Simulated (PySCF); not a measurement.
Gas-phase reaction: Zn(OH)2 + 2 H = Zn + 2 H2O

Energies from PySCF, thermal terms from the rigid-rotor harmonic-oscillator model, ideal gas at 1 bar. † marks an energy on the PBE0/def2-TZVP geometry and frequencies; other levels use their own. CCSD(T) freezes the core. 6-31G* has spherical d functions here. Open shells (unrestricted): H (multiplicity 2); the rest are closed-shell singlets. B3LYP is the form with VWN-RPA correlation. Zn: all electrons, no relativistic terms. No R ln 2 is added for the mirror-image form of Zn(OH)2. Zn(OH)2: computed as isolated molecules; such fragments, hydroxides, amides, oligomers or adducts are transient or little studied in the gas. CCSD(T) isn't extrapolated to the basis-set limit; its ΔH°(298 K) is -385.1 kJ in def2-SVP and -393.3 kJ in def2-TZVPP. The harmonic model lacks anharmonicity and excited electronic states, which grow with temperature; levels with a mode under 35 cm⁻¹ are left out.

```json
[
 {"level": "B3LYP/6-31G*", "ΔE electronic, kJ": "-310", "ΔH°(298 K), kJ": "-268", "ΔS°(298 K), J/K": "24", "ΔG°(2000 K), kJ": "-254"},
 {"level": "BLYP/def2-TZVP†", "ΔE electronic, kJ": "-450", "ΔH°(298 K), kJ": "-406", "ΔS°(298 K), J/K": "23", "ΔG°(2000 K), kJ": "-390"},
 {"level": "CCSD(T)/def2-SVP†", "ΔE electronic, kJ": "-428", "ΔH°(298 K), kJ": "-385", "ΔS°(298 K), J/K": "23", "ΔG°(2000 K), kJ": "-369"},
 {"level": "PBE0/def2-QZVP†", "ΔE electronic, kJ": "-419", "ΔH°(298 K), kJ": "-375", "ΔS°(298 K), J/K": "23", "ΔG°(2000 K), kJ": "-359"},
 {"level": "r2SCAN/def2-TZVP†", "ΔE electronic, kJ": "-397", "ΔH°(298 K), kJ": "-354", "ΔS°(298 K), J/K": "23", "ΔG°(2000 K), kJ": "-338"},
 {"level": "ωB97X-V/def2-TZVP†", "ΔE electronic, kJ": "-404", "ΔH°(298 K), kJ": "-361", "ΔS°(298 K), J/K": "23", "ΔG°(2000 K), kJ": "-345"}
]
```
ΔH° is lowest at BLYP/def2-TZVP† and highest at B3LYP/6-31G*. No reference value is set beside these.
